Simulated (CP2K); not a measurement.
The O K edge of 2-methoxypyrrole was computed by TDDFT (CP2K XAS_TDP, aug-cc-pVDZ, TDA) at these levels: PBEh(45%), PBEh(45%) + GW2X and PBEh(60%). The first three lines of O2 (bonded to 2 C) with a strength over 0.0015, energy in eV and strength:

```
run           first          second           third
  1  532.06 (0.017)  532.40 (0.005)  532.81 (0.011)
  2  536.88 (0.017)  537.22 (0.005)  537.62 (0.011)
  3  538.07 (0.029)  539.18 (0.017)  539.49 (0.014)
```

Question: Which run is which?

Run 1: PBEh(45%) (45 % exact exchange). Run 2: PBEh(45%) + GW2X (45 % exact exchange). Run 3: PBEh(60%) (60 % exact exchange). Self-interaction lifts the core level, so the uncorrected lines rise with the share of exact exchange. The GW2X run keeps the spacings of its parent: 0.34 eV between the first two lines in run 2, 0.34 eV in run 1. Its shift is +4.82 eV, since the Kohn–Sham level at this share of exchange lies that far above the quasiparticle level.

Wall times in the study that this comes from, which may hold more runs than are used here (CP2K, core-level spectrum, C5H7NO, 14 atoms, basis aug-cc-pVDZ), all on 2 threads of Arm Neoverse V2, shared host:

| level | runs | wall time |
| --- | --- | --- |
| PBEh(45%), all-electron | 2 | 32 to 96 s each |
| PBEh(60%), all-electron | 1 | 1.8 min |

[Banner, clock and machine lines of the logs are left out without a mark of their own.]

[Logs are printed without paths, hosts, clocks, repeated set-up lines and the standing remarks that a program may print on its own settings, such as how far it seeks lower states.]

[Hosts, paths, dates, database ids (printed as entryN), source tags and the programs' standing remarks are cut or masked in the printed files.]
